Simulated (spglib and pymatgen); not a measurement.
This cell was written in a non-standard basis with a shifted origin.

```
CELL_PARAMETERS angstrom
     -2.14838     0.58908    -4.36095
     -6.55533    -6.27483    -7.64855
     -2.00413     7.83596    -3.45310
ATOMIC_POSITIONS crystal
  B  0.39460 0.07402 0.13955
  B  0.38502 0.58360 0.14913
  Re 0.95870 0.19512 0.57545
  Re 0.58830 0.19512 0.94585
  Re 0.82092 0.46250 0.71323
  Re 0.19132 0.46250 0.34283
  Re 0.06374 0.90488 0.47041
  Re 0.71588 0.75274 0.81827
```

Q: Determine the space group and list the independent atoms.

A: Orthorhombic, point group mmm, Pearson symbol oS16; the primitive cell holds 8 atoms. Sites, in one of the equivalent choices of origin:

Space group Cmcm (No. 63); a = 2.9048 Å, b = 9.3533 Å, c = 7.3049 Å, α = β = γ = 90.00°

| atom | site | symmetry | x | y | z |
|---|---|---|---|---|---|
| Re | 8f | m.. | 0.0000 | 0.1337 | 0.5648 |
| Re | 4c | m2m | 0.0000 | 0.5761 | 0.2500 |
| B | 4c | m2m | 0.0000 | 0.2548 | 0.2500 |

Structure: Materials Project mp-15671, relaxed with DFT. (spglib and pymatgen; tolerance 0.01 Å.)
